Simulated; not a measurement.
Input file for the program: R-BLYP/def2-TZVPPD on C2H4 (SMILES C=C). Files ending in .json are basis or fitting sets from the Basis Set Exchange.

Input for the program:
```yaml
crystal:
  periodic: [false, false, false]
  atoms:
    - {symbol: C, position_ang: [0.35986761, 0.44810648, 0.16431055]}
    - {symbol: C, position_ang: [-0.46916370, -0.58047443, 0.06531643]}
    - {symbol: H, position_ang: [1.38235155, 0.32356084, 0.49942147]}
    - {symbol: H, position_ang: [0.04899682, 1.45623406, -0.08190693]}
    - {symbol: H, position_ang: [-1.49319873, -0.45764688, -0.26606901]}
    - {symbol: H, position_ang: [-0.15749477, -1.58745229, 0.31511058]}
basis:
  gaussian:
    orbitals: def2-TZVPPD.json
hamiltonian:
  xc: {name: BLYP}
scf: {lower_state_search: off}
```

The head of its log:

```
WARN dft: RAYON_NUM_THREADS=1 ignored (pool sized by the plan → 1); use --threads N
Functional definition: BLYP
these checks for a lower state are left out or cut short: stability, starts, cluster_reference, orbital_swaps, neighbouring_geometries, increment
integrals: 0.03 GiB planned
584 factors; their error is unknown
mean field: 0.36 GiB planned
mean field evaluation 1: about -2129.4621 eV, gradient 6.0e1 eV
mean field evaluation 2: about -2115.6255 eV, gradient 9.0e1 eV
```

Problem. Give the final energy of this run.

Solution. -78.5775 hartree.
